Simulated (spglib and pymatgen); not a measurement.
Total pair distribution g(r) of the ideal crystal, all pairs weighted alike, broadened by a Gaussian of σ = 0.08 Å:

```
r (Å) | g(r)
      1.4 |  0.00
      1.5 | # 0.05
      1.6 | ####### 0.53
      1.7 | ###################### 1.71
      1.8 | ####################### 1.85
      1.9 | ######## 0.67
      2.0 | # 0.11
      2.1 | ####### 0.53
      2.2 | ######################## 1.94
      2.3 | ######################## 1.94
      2.4 | ####### 0.55
      2.5 | ####### 0.58
      2.6 | ####################### 1.81
      2.7 | ############################## 2.38
      2.8 | ################## 1.43
      2.9 | ######### 0.70
      3.0 | ######## 0.64
      3.1 | ######### 0.70
      3.2 | ######### 0.74
      3.3 | ########## 0.82
      3.4 | ########## 0.77
      3.5 | ##### 0.39
      3.6 | ######### 0.71
      3.7 | ################ 1.29
      3.8 | ################## 1.43
      3.9 | ############ 0.99
      4.0 | ######### 0.73
      4.1 | ############ 0.92
      4.2 | ############ 0.98
      4.3 | ########### 0.87
      4.4 | ############ 0.98
      4.5 | ############### 1.18
      4.6 | ################# 1.37
      4.7 | ################## 1.40
      4.8 | ################ 1.27
      4.9 | ############## 1.09
      5.0 | ######## 0.63
      5.1 | ##### 0.40
      5.2 | ######### 0.74
      5.3 | ################ 1.29
      5.4 | ################ 1.24
      5.5 | ################# 1.37
      5.6 | ############### 1.18
      5.7 | ############# 1.01
      5.8 | ############ 0.95
      5.9 | ########### 0.88
      6.0 | ########### 0.89
```

Task: Pick the candidate that matches the pair distribution.
A. Dy3Co11B4, P6/mmm (No. 191), a = b = 5.0248 Å, c = 9.7557 Å, α = β = 90.00°, γ = 120.00°
B. Dy(BRh)4, P4₂/nmc, origin choice 1 (No. 137), a = b = 5.3426 Å, c = 7.4625 Å, α = β = γ = 90.00°
C. Dy6InCo2, Immm (No. 71), a = 9.3251 Å, b = 9.6916 Å, c = 9.8757 Å, α = β = γ = 90.00°
D. DyCoB4, Pbam (No. 55), a = 5.8853 Å, b = 11.3992 Å, c = 3.3955 Å, α = β = γ = 90.00°

Result: D, DyCoB4, Pbam (No. 55), a = 5.8853 Å, b = 11.3992 Å, c = 3.3955 Å, α = β = γ = 90.00°

Other candidates: Dy6InCo2, DFT-relaxed, Materials Project mp-1213291; Dy3Co11B4, DFT-relaxed, Materials Project mp-30907; Dy(BRh)4, DFT-relaxed, Materials Project mp-1105740.

Structure: Materials Project mp-1212868, relaxed with DFT. Analysis: spglib and pymatgen, 0.01 Å.
